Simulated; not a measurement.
A self-consistent single point of the (100) slab of MgH2 (cut from a parent of space group no. 136; 12 atoms in the cell) with the unnamed code.

Computed with PBE, PAW files (plane waves; the unnamed code).

```yaml
crystal:
  lattice:
    - [4.53356, 0.00000, 0.00000]
    - [0.00000, 3.02906, 0.00000]
    - [0.00000, 0.00000, 22.57749]
  atoms:
    - { symbol: Mg, position: [0.00000, 0.00000, 0.44980] }
    - { symbol: Mg, position: [0.50000, 0.50000, 0.34940] }
    - { symbol: H, position: [0.30400, 0.00000, 0.31004] }
    - { symbol: H, position: [0.19600, 0.50000, 0.41044] }
    - { symbol: H, position: [0.80400, 0.50000, 0.48916] }
    - { symbol: H, position: [0.69600, 0.00000, 0.38876] }
    - { symbol: Mg, position: [0.00000, 0.00000, 0.65060] }
    - { symbol: Mg, position: [0.50000, 0.50000, 0.55020] }
    - { symbol: H, position: [0.30400, 0.00000, 0.51084] }
    - { symbol: H, position: [0.19600, 0.50000, 0.61125] }
    - { symbol: H, position: [0.80400, 0.50000, 0.68996] }
    - { symbol: H, position: [0.69600, 0.00000, 0.58956] }
```

Reference input (self-consistent single point, DFT, PBE, plane waves, PAW files): basis.ecutwfc = 420 eV; kpoints.mp_grid.grid = 5 7 1; hamiltonian.xc = pbe; hamiltonian.pseudopotentials = {kind: paw} (the program's default PAW files); scf.occupations.method = fermi_dirac; scf.occupations.width = 0.01 eV. This run's input differs from it in these lines:

Input for the unnamed code:
```diff
@@ -19,3 +19,3 @@
 basis:
-  ecutwfc: 420.0
+  ecutwfc: 210.0
 kpoints:
```

Output (repeated stretches shortened):

```
SCF iter   1: F=—  HF=-7819.341437 eV  |F-HF|=—  |Δ(HF+E_count)|=         —  Δρ=5.15e-2  dr2=8.62e0  ethr=3.10e-3  ⟨swp⟩=7.5  Hψ=2162  notcnv=0  defer=6
all-band conjugate gradients solve this SCF's bands
preconditioner: auto → Resta (q_TF=auto, 1.999 Å⁻¹)
SCF iter   2: F=—  HF=-7816.793947 eV  |F-HF|=—  |Δ(HF+E_count)|=    2.55e0  Δρ=2.03e-2  dr2=1.52e0  ethr=3.10e-3  ⟨swp⟩=2.8  Hψ=883  notcnv=0  defer=63
   [... lines left out ...]
SCF iter   5: F=—  HF=-7816.440625 eV  |F-HF|=—  |Δ(HF+E_count)|=   1.62e-3  Δρ=1.56e-4  dr2=1.59e-4  ethr=3.51e-6  ⟨swp⟩=3.2  Hψ=583  notcnv=0  defer=63
SCF iter   6: F=—  HF=-7816.440710 eV  |F-HF|=—  |Δ(HF+E_count)|=   8.49e-5  Δρ=3.20e-5  dr2=5.95e-6  ethr=3.32e-7  ⟨swp⟩=2.0  Hψ=572  notcnv=0  defer=63
SCF iter   7: F=—  HF=-7816.440998 eV  |F-HF|=—  |Δ(HF+E_count)|=   2.88e-4  Δρ=9.21e-6  dr2=2.30e-7  ethr=1.24e-8  ⟨swp⟩=2.0  Hψ=708  notcnv=0  defer=63
SCF iter   8: F=-7816.440999 eV  HF=-7816.440999 eV  |F-HF|=4.17e-8  |Δ(HF+E_count)|=   8.72e-7  Δρ=1.20e-6  dr2=4.44e-9  ethr=2.08e-10  ⟨swp⟩=14.0  Hψ=2217  notcnv=0
SCF 1 converged in 8 iterations: F = -7816.440999 eV  dr2 = 4.44e-9
Free energy (F): -7816.440999 eV
Internal energy: -7816.440999 eV  (E = F + TS)
E sigma→0 (E₀):  -7816.440999 eV
Fermi energy:    -0.894415 eV
--- Forces (eV/Å), atoms counted from 1 ---
  atom   1  Mg     0.06023131     0.00000000    -0.00072496
  atom   2  Mg    -0.81582706    -0.00000000    -0.03143829
  atom   3  H      0.48183707     0.00000000     0.04286340
  atom   4  H      0.00949682     0.00000000     0.04803319
  atom   5  H      0.00787280     0.00000000    -0.02409634
  atom   6  H      0.25634043     0.00000000    -0.03468507
  atom   7  Mg    -0.81582706    -0.00000000     0.03143829
  atom   8  Mg     0.06023131     0.00000000     0.00072496
  atom   9  H      0.00787280     0.00000000     0.02409634
   [... lines left out ...]
  atom  12  H      0.00949682     0.00000000    -0.04803319
--- Stress (GPa, compression-positive) ---
       -0.607530      -0.000000       0.000000
       -0.000000      -1.503724       0.000000
        0.000000       0.000000      -0.108289
  P = ⅓ Tr σ = -0.7398 GPa (-7.398 kbar)
  The stress holds the Pulay correction. Without it, at fixed plane waves, as pw.x and ABINIT print it: P = -19.1953 GPa
```

The run converged in 8 iterations. Against the reference run the free energy rises by 564 meV/atom, the largest force moves little (0.824 to 0.816 eV/Å) and the gap on the mesh goes from 3.360 to 3.328 eV.

The starting cell has typed, rounded lattice constants, without a prior relaxation at this level. The slab is cut from that crystal, and its faces are unrelaxed. Its lattice was rescaled by up to half a per cent. The cutoff lies below the one recommended for these files.
